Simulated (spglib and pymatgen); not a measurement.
Simulated powder pattern, Cu Kα1, λ = 1.54056 Å (kinematic, ideal powder, no thermal factors, no anomalous dispersion; the 14 strongest lines at most, above 1 %, up to 2θ = 90°):

| 2θ (°) | I/Imax (%) |
|---|---|
| 24.67 | 20 |
| 29.68 | 88 |
| 31.10 | 31 |
| 31.16 | 76 |
| 31.24 | 39 |
| 31.64 | 74 |
| 32.41 | 100 |
| 33.45 | 34 |
| 34.80 | 25 |
| 35.33 | 33 |
| 36.20 | 17 |
| 38.01 | 46 |
| 40.82 | 32 |
| 62.47 | 21 |

Task: Pick the candidate that matches the pattern.
(A) Dy5Bi3, Pnma (No. 62), a = 8.2364 Å, b = 9.4611 Å, c = 12.0328 Å, α = β = γ = 90.00°
(B) DyMg2, Fd-3m, origin choice 1 (No. 227), a = b = c = 8.4988 Å, α = β = γ = 90.00°
(C) DyHo3, P6₃/mmc (No. 194), a = b = 7.2387 Å, c = 5.5560 Å, α = β = 90.00°, γ = 120.00°
(D) Dy3Mg, P4/mmm (No. 123), a = b = 3.5623 Å, c = 9.3030 Å, α = β = γ = 90.00°

Result: A, Dy5Bi3, Pnma (No. 62), a = 8.2364 Å, b = 9.4611 Å, c = 12.0328 Å, α = β = γ = 90.00°

Other candidates: DyHo3, DFT-relaxed, Materials Project mp-1183844; DyMg2, DFT-relaxed, Materials Project mp-1183802; Dy3Mg, DFT-relaxed, Materials Project mp-1225309.

Coordinates from mp-31464 of the Materials Project (computed, not measured). Analysis: spglib and pymatgen, 0.01 Å.
